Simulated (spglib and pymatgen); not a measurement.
AlSiHO4 in P2₁/c

Space group P2₁/c (No. 14); a = 7.0736 Å, b = 4.4073 Å, c = 9.2888 Å, α = γ = 90.00°, β = 129.93°

| atom | site | symmetry | x | y | z |
|---|---|---|---|---|---|
| Al | 4e | 1 | 0.3591 | 0.0269 | 0.0643 |
| Si | 4e | 1 | 0.0936 | 0.4770 | 0.1805 |
| H | 4e | 1 | 0.6383 | 0.4663 | 0.1873 |
| O | 4e | 1 | 0.1075 | 0.7044 | 0.3469 |
| O | 4e | 1 | 0.1256 | 0.3094 | 0.0204 |
| O | 4e | 1 | 0.3620 | 0.3051 | 0.3756 |
| O | 4e | 1 | 0.6301 | 0.2966 | 0.2579 |

Problem. List all atoms of the conventional cell.

Solution. 28 atoms, in fractional coordinates:

| atom | x | y | z |
|---|---|---|---|
| Al | 0.3591 | 0.0269 | 0.0643 |
| Al | 0.3591 | 0.4731 | 0.5643 |
| Al | 0.6409 | 0.5269 | 0.4357 |
| Al | 0.6409 | 0.9731 | 0.9357 |
| Si | 0.0936 | 0.0230 | 0.6805 |
| Si | 0.0936 | 0.4770 | 0.1805 |
| Si | 0.9064 | 0.5230 | 0.8195 |
| Si | 0.9064 | 0.9770 | 0.3195 |
| H | 0.3617 | 0.5337 | 0.8127 |
| H | 0.3617 | 0.9663 | 0.3127 |
| H | 0.6383 | 0.0337 | 0.6873 |
| H | 0.6383 | 0.4663 | 0.1873 |
| O | 0.1075 | 0.7044 | 0.3469 |
| O | 0.1075 | 0.7956 | 0.8469 |
| O | 0.8925 | 0.2044 | 0.1531 |
| O | 0.8925 | 0.2956 | 0.6531 |
| O | 0.1256 | 0.1906 | 0.5204 |
| O | 0.1256 | 0.3094 | 0.0204 |
| O | 0.8744 | 0.6906 | 0.9796 |
| O | 0.8744 | 0.8094 | 0.4796 |
| O | 0.3620 | 0.1949 | 0.8756 |
| O | 0.3620 | 0.3051 | 0.3756 |
| O | 0.6380 | 0.6949 | 0.6244 |
| O | 0.6380 | 0.8051 | 0.1244 |
| O | 0.3699 | 0.7034 | 0.7421 |
| O | 0.3699 | 0.7966 | 0.2421 |
| O | 0.6301 | 0.2034 | 0.7579 |
| O | 0.6301 | 0.2966 | 0.2579 |

Structure: Materials Project mp-643829, relaxed with DFT. Worked out with spglib and pymatgen to 0.01 Å.
